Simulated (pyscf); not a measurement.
H₃Ge–Br + HS–GeH₃ -> H₃Ge–S–GeH₃ + hydrogen bromide (HBr), a four-centre exchange (singlet surface; Br–Ge, H–S broken, Ge–S, Br–H formed). Structures and frequencies: ωB97X-D3(BJ)/def2-SVP in PySCF. Energies in kJ/mol from the separated reactants.

Small-basis levels: PySCF, no dispersion term, spherical d functions. AM1 to PM7: differences of heats of formation from MOPAC, which are fitted to 298 K values and so differ in kind from electronic energies by zero-point and thermal terms. Cost: rough CPU time at the saddle relative to B3LYP/6-31G*+LANL2DZ, from one job on a shared machine.

```csv
level,barrier,reaction energy,cost
HF/STO-3G,239.3,+63.8,0.2
HF/3-21G,167.3,+39.6,0.3
HF/6-31G*+LANL2DZ,176.2,+58.6,0.1
B3LYP/STO-3G,164.3,+44.8,2
M06-2X/6-31G*+LANL2DZ,96.2,+46.2,2
B3LYP/def2-SVP,134.4,+35.9,3
PM6,111.8,-35.3,–
ωB97M-D3(BJ)/def2-TZVP,118.4,+32.1,–
```

Against the last row the barrier runs from -22.2 (M06-2X/6-31G*+LANL2DZ) to +120.9 kJ/mol (HF/STO-3G). ωB97M-D3(BJ)/def2-TZVP has limits of its own. On the reactant side the descent ends in a complex (not fully relaxed), 22.0 kJ/mol under the separated species and 125.1 kJ/mol under the saddle at ωB97X-D3(BJ)/def2-TZVP. On the product side the descent ends in a complex, 22.6 kJ/mol under the separated species and 96.6 kJ/mol under the saddle at ωB97X-D3(BJ)/def2-TZVP. At ωB97X-D3(BJ)/def2-TZVP the barrier from the zero used here is 103.1 kJ/mol. One saddle was located; it need not be the lowest between these sides. In the def2 sets elements up to Kr have no core potential.
